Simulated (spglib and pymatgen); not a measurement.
Space group Pnma (No. 62); a = 5.777 Å, b = 3.542 Å, c = 6.707 Å, α = β = γ = 90.00°

```csv
atom,site,symmetry,x,y,z
Yb,4c,.m.,0.2394,0.7500,0.3884
H,4c,.m.,0.1476,0.2500,0.5716
H,4c,.m.,0.0271,0.2500,0.1827
```

In the conventional cell, repeated periodically, the H atom at (0.1476, 0.2500, 0.5716) of the first cell is removed; no atom relaxes.

Q: Which space group has the crystal after this change?

A: Monoclinic, point group m (order 2, from 8), Pearson symbol mP11. (No energy is implied.) Sites in one of the equivalent settings:

Space group Pm (No. 6); a = 5.777 Å, b = 3.542 Å, c = 6.707 Å, α = 90.00°, β = 90.00°, γ = 90.00°

```csv
atom,site,symmetry,x,y,z
Yb,1b,m,0.2394,0.5000,0.3884
Yb,1a,m,0.7606,0.0000,0.6116
Yb,1a,m,0.2606,0.0000,0.8884
Yb,1b,m,0.7394,0.5000,0.1116
H,1b,m,0.8524,0.5000,0.4284
H,1a,m,0.6476,0.0000,0.9284
H,1b,m,0.3524,0.5000,0.0716
H,1a,m,0.5271,0.0000,0.3173
H,1b,m,0.4729,0.5000,0.6827
H,1b,m,0.9729,0.5000,0.8173
H,1a,m,0.0271,0.0000,0.1827
```

Coordinates from mp-864603 of the Materials Project (computed, not measured). By spglib and pymatgen, symprec 0.01 Å.
